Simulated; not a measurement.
One thermal frame of Li (bcc), cell Li128, with the crystal as the starting point [in the run: it stayed crystalline; mean temperature 294 K (target 300 K); density 0.55 g/cm³], 300 K, computed (plane waves, PAW) at several levels on the same positions and k-sampling (one point, (1/4, 1/4, 1/4)); no spin polarisation or spin-orbit coupling.

The frame comes from MD with PBE. The base level is PBE (cutoff 420 eV), whose static pressure on this k-sampling is -0.2 GPa. On the run's last frame a denser k-mesh moved the forces by 0.006 eV/Å rms, the static pressure by -0.02 GPa and the free energy by -2 meV/atom, which is about how far such values are converged. That check is the base level's. Differences between levels on one k-sampling err less than the absolute values. Cutoffs of the other levels: 500 eV for r2SCAN, the files' default (420 eV for most) otherwise. Volume per atom 21.14 Å³.

```
level   static pressure less the base's (GPa)  rms force change from the base (eV/Å)            cost
------  -------------------------------------  -------------------------------------  --------------
PBE                                         0                                      0          (base)
r2SCAN                                      …                                   0.02  (not compared)
```

Question: Some entries are withheld; supply them.

Answer: 
- r2SCAN, static pressure less the base's (GPa): +0.5

The program is an electronic-structure code.
